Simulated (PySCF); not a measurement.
Gas-phase reaction: 3 C4H6 (butadiene) → 4 C3H4 (propyne) + H2

Method: PySCF energies (xtb for GFN2) plus ideal-gas RRHO corrections (1 bar). 'Table' is the NASA 1993 thermochemical table (part measured, part estimated). † marks an energy on the PBE0/def2-TZVP geometry and frequencies; other levels use their own. MP2 and CCSD(T) freeze the core. 6-31G* has spherical d functions here. All species are closed-shell singlets. B3LYP is the form with VWN-RPA correlation. MP2 isn't extrapolated to the basis-set limit; its ΔH°(298 K) is 390.4 kJ in def2-SVP and 375.6 kJ in def2-TZVPP. CCSD(T) isn't extrapolated to the basis-set limit; its ΔH°(298 K) is 433.6 kJ in def2-SVP and 412.3 kJ in def2-TZVPP. The harmonic model lacks anharmonicity and excited electronic states, which grow with temperature; levels with a mode under 35 cm⁻¹ are left out. Internal rotation in C4H6 (butadiene) is treated as a harmonic vibration of one conformer, which makes the entropy rough.

```json
[
 {"level": "table", "ΔH°(298 K), kJ": "408.0", "minus table": "-", "ΔG°(1200 K), kJ": "63.0"},
 {"level": "B3LYP/6-31G*", "ΔH°(298 K), kJ": "449.6", "minus table": "41.6", "ΔG°(1200 K), kJ": "83.7"},
 {"level": "B3LYP/def2-TZVP†", "ΔH°(298 K), kJ": "410.6", "minus table": "2.6", "ΔG°(1200 K), kJ": "51.8"},
 {"level": "CCSD(T)/def2-SVP†", "ΔH°(298 K), kJ": "433.6", "minus table": "25.6", "ΔG°(1200 K), kJ": "74.8"},
 {"level": "GFN2-xTB", "ΔH°(298 K), kJ": "337.3", "minus table": "-70.7", "ΔG°(1200 K), kJ": "-24.2"},
 {"level": "HF/6-31G*", "ΔH°(298 K), kJ": "413.0", "minus table": "5.0", "ΔG°(1200 K), kJ": "59.0"},
 {"level": "MP2/def2-SVP†", "ΔH°(298 K), kJ": "390.4", "minus table": "-17.6", "ΔG°(1200 K), kJ": "31.6"},
 {"level": "MP2/def2-TZVPP†", "ΔH°(298 K), kJ": "375.6", "minus table": "-32.4", "ΔG°(1200 K), kJ": "16.9"},
 {"level": "PBE/def2-TZVP†", "ΔH°(298 K), kJ": "439.7", "minus table": "31.7", "ΔG°(1200 K), kJ": "80.9"},
 {"level": "PBE0/def2-SVP†", "ΔH°(298 K), kJ": "486.5", "minus table": "78.5", "ΔG°(1200 K), kJ": "127.7"},
 {"level": "r2SCAN/def2-TZVP†", "ΔH°(298 K), kJ": "448.3", "minus table": "40.3", "ΔG°(1200 K), kJ": "89.5"},
 {"level": "LDA/def2-TZVP†", "ΔH°(298 K), kJ": "511.4", "minus table": "103.4", "ΔG°(1200 K), kJ": "152.6"}
]
```
